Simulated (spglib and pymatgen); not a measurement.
Simulated powder pattern, Cu Kα1, λ = 1.54056 Å (kinematic, ideal powder, no thermal factors, no anomalous dispersion; the 14 strongest lines at most, above 1 %, up to 2θ = 90°):

```csv
2θ (°),I/Imax (%)
27.21,8.1
29.66,100
30.40,83
41.25,9.7
41.32,11
43.53,29
52.16,22
53.55,38
61.57,13
63.25,8.9
71.78,12
84.49,8.4
86.35,10.0
87.47,9.7
```

Q: Which structure gives this pattern?
(A) RbNiBr3, P6₃/mmc (No. 194), a = b = 7.3562 Å, c = 6.2321 Å, α = β = 90.00°, γ = 120.00°
(B) RbHO, P2₁/m (No. 11), a = 4.1724 Å, b = 4.1562 Å, c = 5.9525 Å, α = γ = 90.00°, β = 104.16°
(C) Rb2Ni3S4, Fmmm (No. 69), a = 5.8621 Å, b = 9.9371 Å, c = 13.7585 Å, α = β = γ = 90.00°
(D) Rb2NiO2, I4/mmm (No. 139), a = b = 4.1549 Å, c = 13.0985 Å, α = β = γ = 90.00°

A: D, Rb2NiO2, I4/mmm (No. 139), a = b = 4.1549 Å, c = 13.0985 Å, α = β = γ = 90.00°

Other candidates: RbHO, DFT-relaxed, Materials Project mp-643043; RbNiBr3, DFT-relaxed, Materials Project mp-27409; Rb2Ni3S4, DFT-relaxed, Materials Project mp-1079718.

Structure: Materials Project mp-19167, relaxed with DFT. (spglib and pymatgen; tolerance 0.01 Å.)
